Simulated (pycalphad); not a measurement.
All values are pycalphad results on the COST 507 light-alloy database (1999) (1 atm), not direct measurements. These are 1990s assessments: newer ones move some temperatures and phases. Diffusion is slow at the low end, where real alloys seldom reach equilibrium.

Ti-19Fe (at.%): equilibrium cooling sequence

| T (°C) | phases above | phases below |
|---|---|---|
| 1272.5 | liquid | bcc + liquid |
| 1126.3 | bcc + liquid | bcc |
| 906.3 | bcc | bcc + FETI |
| 576.2 | bcc + FETI | FETI + hcp |

Changes were sought between steps of 50 K, so a narrower field can be missed.

Database names, with the compositions (at.%) that they take in these runs: FETI: Ti 50 Fe 50.
